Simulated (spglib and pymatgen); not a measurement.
Space group Pnma (No. 62); a = 5.6353 Å, b = 7.6201 Å, c = 5.3327 Å, α = 90.00°, β = 90.00°, γ = 90.00°

```
atom  site  symmetry       x       y       z
----  ----  --------  ------  ------  ------
Gd      4c       .m.  0.0659  0.2500  0.9839
Mn      4b        -1  0.0000  0.0000  0.5000
O       4c       .m.  0.4706  0.2500  0.0988
O       8d         1  0.1944  0.5507  0.2036
```

In the conventional cell, repeated periodically, the Mn atom at (0.0000, 0.0000, 0.5000) of the first cell is replaced by Sc; no atom relaxes.

**Question.** Give the symmetry of the changed crystal and its independent sites.

**Answer.** Triclinic, point group -1 (order 2, from 8), Pearson symbol aP20. Geometry alone; nothing is said of energy. Sites in one of the equivalent settings:

Space group P-1 (No. 2); a = 5.3327 Å, b = 5.6353 Å, c = 7.6201 Å, α = 90.00°, β = 90.00°, γ = 90.00°

```
atom  site  symmetry       x       y       z
----  ----  --------  ------  ------  ------
Gd      2i         1  0.5161  0.5659  0.2500
Gd      2i         1  0.9839  0.0659  0.2500
Sc      1d        -1  0.5000  0.0000  0.0000
Mn      1c        -1  0.0000  0.5000  0.0000
Mn      1g        -1  0.0000  0.5000  0.5000
Mn      1f        -1  0.5000  0.0000  0.5000
O       2i         1  0.5988  0.0294  0.7500
O       2i         1  0.0988  0.4706  0.2500
O       2i         1  0.2036  0.1944  0.9493
O       2i         1  0.7036  0.3056  0.0507
O       2i         1  0.7036  0.3056  0.4493
O       2i         1  0.2036  0.1944  0.5507
```

Structure: Materials Project mp-510575, relaxed with DFT. (spglib and pymatgen; tolerance 0.01 Å.)
